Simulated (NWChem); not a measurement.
# C₂H₇FOSi; SMILES C[Si@H](O)CF

```xyz
12

C     -0.7386    -2.0501     0.2365
Si     0.0404    -0.4613    -0.3765
O      1.6015    -0.3519     0.2510
C     -0.8705     1.0983     0.2467
F     -0.0095     2.1836    -0.0191
H     -0.8001    -2.0631     1.3433
H     -1.7610    -2.1748    -0.1753
H     -0.1368    -2.9251    -0.0825
H      0.0474    -0.4166    -1.8841
H      1.9184     0.5707     0.2392
H     -1.8500     1.2852    -0.2491
H     -1.0550     1.0557     1.3450
```
Atoms are numbered in this order, from 1.

Results from NWChem. All runs use the structure optimised with PBE-D3(BJ)/def2-SVP. Not confirmed as a minimum by frequencies. Ions are spin-unrestricted doublets at the neutral geometry; other ion states weren't tried.

Task: Among these, which level gives the lowest value of “ΔSCF minus −ε(HOMO) (eV)”?
(A) LRC-wPBEh/def2-SVP
(B) B3LYP/def2-SVP
(C) Hartree-Fock/def2-SVP
(D) PBE0/def2-SVP

Result: C, Hartree-Fock/def2-SVP. Values: Hartree-Fock/def2-SVP -1.34; LRC-wPBEh/def2-SVP 0.49; PBE0/def2-SVP 2.21; B3LYP/def2-SVP 2.43
